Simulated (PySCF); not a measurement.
Gas-phase reaction: 3 C2F5 → 5 CF3 + C

Energies from PySCF, thermal terms from the rigid-rotor harmonic-oscillator model, ideal gas at 1 bar. † marks an energy on the PBE0/def2-TZVP geometry and frequencies; other levels use their own. CCSD(T) freezes the core. 6-31G* has spherical d functions here. Open shells (unrestricted): C2F5 (multiplicity 2), CF3 (multiplicity 2), C (multiplicity 3, electronic degeneracy 9). Spin-orbit splitting is ignored; it lowers the true energy and changes the entropy of C. C2F5: computed as isolated molecules; such fragments, hydroxides, amides, oligomers or adducts are transient or little studied in the gas. CCSD(T) isn't extrapolated to the basis-set limit. The harmonic model lacks anharmonicity and excited electronic states, which grow with temperature; levels with a mode under 35 cm⁻¹ are left out. Internal rotation in C2F5 is treated as a harmonic vibration of one conformer, which makes the entropy rough.

ΔH° and ΔS° at 298 K: BLYP/def2-TZVP† 990 kJ, 459 J/K; CCSD(T)/def2-SVP† 1034 kJ, 459 J/K; HF/6-31G* 771 kJ, 464 J/K; HF/def2-TZVP† 738 kJ, 459 J/K.

Task: With the heat capacities included, give log10 K (1 bar) at 500, 1000, 1400, 1600, 2500 K from BLYP/def2-TZVP†, CCSD(T)/def2-SVP†, HF/6-31G*, HF/def2-TZVP†.

Result: 
```tsv
T (K)	BLYP/def2-TZVP†	CCSD(T)/def2-SVP†	HF/6-31G*	HF/def2-TZVP†
500	-79.5	-84.1	-56.4	-53.2
1000	-28.3	-30.6	-16.5	-15.1
1400	-13.8	-15.5	-5.3	-4.4
1600	-9.4	-10.8	-1.8	-1.1
2500	1.7	0.7	6.6	6.9
```
